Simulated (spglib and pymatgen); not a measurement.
Here is the system:

```
CELL_PARAMETERS angstrom
      5.16423    -4.72260     0.00000
      5.16423     4.72260     0.00000
     -1.81836     0.00000     6.84011
ATOMIC_POSITIONS crystal
  V  0.25160 0.74840 0.00000
  V  0.74840 0.25160 0.00000
  V  0.72690 0.72690 0.59370
  V  0.27310 0.27310 0.40630
  In 0.18730 0.81270 0.50000
  In 0.81270 0.18730 0.50000
  In 0.21110 0.21110 0.86920
  In 0.78890 0.78890 0.13080
  O  0.85910 0.85910 0.46060
  O  0.14090 0.14090 0.53940
  O  0.20630 0.20630 0.16250
  O  0.79370 0.79370 0.83750
  O  0.51700 0.21660 0.89160
  O  0.48300 0.78340 0.10840
  O  0.78340 0.48300 0.10840
  O  0.21660 0.51700 0.89160
  O  0.10710 0.79730 0.18730
  O  0.89290 0.20270 0.81270
  O  0.20270 0.89290 0.81270
  O  0.79730 0.10710 0.18730
  O  0.21020 0.50940 0.47510
  O  0.78980 0.49060 0.52490
  O  0.49060 0.78980 0.52490
  O  0.50940 0.21020 0.47510
```

Question: What is the symmetry of this crystal? Give space group, standard cell and sites.

Answer: Monoclinic, point group 2/m, Pearson symbol mS48; the primitive cell holds 24 atoms. Sites, in one of the equivalent choices of origin:

Space group C2/m (No. 12); a = 10.328 Å, b = 9.445 Å, c = 7.078 Å, α = 90.00°, β = 104.89°, γ = 90.00°

```tsv
atom	site	symmetry	x	y	z
V	4g	2	0.0000	0.2516	0.0000
V	4i	m	0.2731	0.0000	0.4063
In	4h	2	0.5000	0.3127	0.5000
In	4i	m	0.2889	0.5000	0.1308
O	4i	m	0.1409	0.0000	0.5394
O	4i	m	0.2063	0.0000	0.1625
O	8j	1	0.1332	0.3498	0.1084
O	8j	1	0.4522	0.3451	0.1873
O	8j	1	0.3598	0.1496	0.4751
```

Structure: Materials Project mp-505263, relaxed with DFT. (spglib and pymatgen; tolerance 0.01 Å.)
